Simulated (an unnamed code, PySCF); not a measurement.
Gas-phase reaction (SMILES): C=C[Si](F)(F)F [ethenyl(trifluoro)silane] + Cl (HCl) → F[Si](F)(F)Cl + C=C (C2H4); hydrogen chloride cleaves one Si-C bond, a model of a ligand-exchange step.

Structures are relaxed separately at B3LYP-D3(BJ)/def2-TZVP in the unnamed code, one conformer each, not searched for the lowest. Cores are frozen in the correlated levels unless marked. No spin-orbit coupling. No relativistic terms. CBS(X,Y): correlation extrapolated as X^-3; Hartree-Fock from the larger set. Thermal terms are rigid-rotor harmonic-oscillator values from B3LYP-D3(BJ) frequencies (unnamed code or PySCF) at 298.15 K and 1 atm. 1 Eh = 627.5095 kcal/mol.

| species | E, CCSD(T)/CBS(cc-pV(T+d)Z,cc-pV(Q+d)Z) (unnamed code) (Eh) | E, PBE-D3(BJ)/def2-TZVPD (unnamed code + dftd3) (Eh) | H - E (Eh) |
|---|---|---|---|
| C=C[Si](F)(F)F | -666.55405 | -666.87793 | 0.05993 |
| Cl (HCl) | -460.37849 | -460.62865 | 0.01000 |
| F[Si](F)(F)Cl | -1048.48822 | -1049.03134 | 0.01742 |
| C=C (C2H4) | -78.47456 | -78.50286 | 0.05494 |

Task: Work out ΔE and ΔH at 298.15 K at the first level, then ΔH at the second.

Result: 
1. ΔE = [(-1048.48822) + (-78.47456)] - [(-666.55405) + (-460.37849)] = -0.03024 Eh = -19.0 kcal/mol at CCSD(T)/CBS(cc-pV(T+d)Z,cc-pV(Q+d)Z).
2. The terms H - E add up to 0.00243 Eh, so ΔH = (-0.03024 + (0.00243))×627.5095 = -17.5 kcal/mol.
3. At PBE-D3(BJ)/def2-TZVPD the same steps give ΔE = -17.3 and ΔH = -15.8 kcal/mol, a shift of +1.7 from the first level.
4. These values are not checked against measurement here, since the tables used lack a sound gas-phase enthalpy of formation for at least one species.
